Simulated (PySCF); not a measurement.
Gas-phase reaction: Si2N + NH3 = H2SiNH + SiN

Computed with PySCF and rigid-rotor harmonic-oscillator thermochemistry at 1 bar. † marks an energy on the PBE0/def2-TZVP geometry and frequencies; other levels use their own. 6-31G* has spherical d functions here. Open shells (unrestricted): Si2N (multiplicity 2, electronic degeneracy 4), SiN (multiplicity 2); the rest are closed-shell singlets. Spin-orbit splitting is ignored; it lowers the true energy and changes the entropy of Si2N. B3LYP is the form with VWN-RPA correlation. H2SiNH: computed as isolated molecules; such fragments, hydroxides, amides, oligomers or adducts are transient or little studied in the gas. The harmonic model lacks anharmonicity and excited electronic states, which grow with temperature; levels with a mode under 35 cm⁻¹ are left out.

ΔH° and ΔS° at 298 K: B3LYP/6-31G* 308 kJ, 13 J/K; B3LYP/def2-TZVP† 305 kJ, 10 J/K; BLYP/def2-TZVP† 285 kJ, 10 J/K; M06-2X/def2-TZVP† 326 kJ, 10 J/K; PBE/def2-TZVP† 297 kJ, 10 J/K; PBE0/def2-QZVP† 320 kJ, 10 J/K.

### Question
With the heat capacities included, give log10 K (1 bar) at 500, 600, 800, 1200, 1600 K from B3LYP/6-31G*, B3LYP/def2-TZVP†, BLYP/def2-TZVP†, M06-2X/def2-TZVP†, PBE/def2-TZVP†, PBE0/def2-QZVP†.

### Answer
```csv
T (K),B3LYP/6-31G*,B3LYP/def2-TZVP†,BLYP/def2-TZVP†,M06-2X/def2-TZVP†,PBE/def2-TZVP†,PBE0/def2-QZVP†
500,-31.5,-31.3,-29.3,-33.5,-30.5,-32.9
600,-26.1,-26.0,-24.3,-27.9,-25.3,-27.3
800,-19.4,-19.3,-18.1,-20.7,-18.8,-20.3
1200,-12.6,-12.6,-11.8,-13.6,-12.3,-13.3
1600,-9.2,-9.3,-8.6,-10.0,-9.0,-9.8
```
